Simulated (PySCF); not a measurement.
Gas-phase reaction: SiHF2 + SiH4 ⇌ 2 SiH2F + H

Energies from PySCF (xtb for GFN2), thermal terms from the rigid-rotor harmonic-oscillator model, ideal gas at 1 bar. † marks an energy on the PBE0/def2-TZVP geometry and frequencies; other levels use their own. 6-31G* has spherical d functions here. Open shells (unrestricted): SiHF2 (multiplicity 2), SiH2F (multiplicity 2), H (multiplicity 2); the rest are closed-shell singlets. GFN2 has no spin-polarisation term. B3LYP is the form with VWN-RPA correlation. SiHF2, SiH2F: computed as isolated molecules; such fragments, hydroxides, amides, oligomers or adducts are transient or little studied in the gas. The harmonic model lacks anharmonicity and excited electronic states, which grow with temperature; levels with a mode under 35 cm⁻¹ are left out.

ΔH° and ΔS° at 298 K: B3LYP/6-31G* 409 kJ, 138 J/K; B3LYP/def2-TZVP† 404 kJ, 138 J/K; GFN2-xTB 440 kJ, 138 J/K; HF/6-31G* 326 kJ, 138 J/K; HF/def2-TZVP† 323 kJ, 138 J/K; M06-2X/def2-TZVP† 401 kJ, 138 J/K.

**Question.** With the heat capacities included, give log10 K (1 bar) at 500, 800, 1200, 1600, 1800 K from B3LYP/6-31G*, B3LYP/def2-TZVP†, GFN2-xTB, HF/6-31G*, HF/def2-TZVP†, M06-2X/def2-TZVP†.

**Answer.** 
```
T (K)  B3LYP/6-31G*  B3LYP/def2-TZVP†  GFN2-xTB  HF/6-31G*  HF/def2-TZVP†  M06-2X/def2-TZVP†
-----  ------------  ----------------  --------  ---------  -------------  -----------------
500           -35.4             -34.9     -38.7      -26.7          -26.5              -34.6
800           -19.3             -19.0     -21.3      -13.8          -13.7              -18.8
1200          -10.3             -10.0     -11.6       -6.6           -6.5               -9.9
1600           -5.8              -5.6      -6.8       -3.0           -3.0               -5.5
1800           -4.2              -4.1      -5.2       -1.8           -1.8               -4.0
```
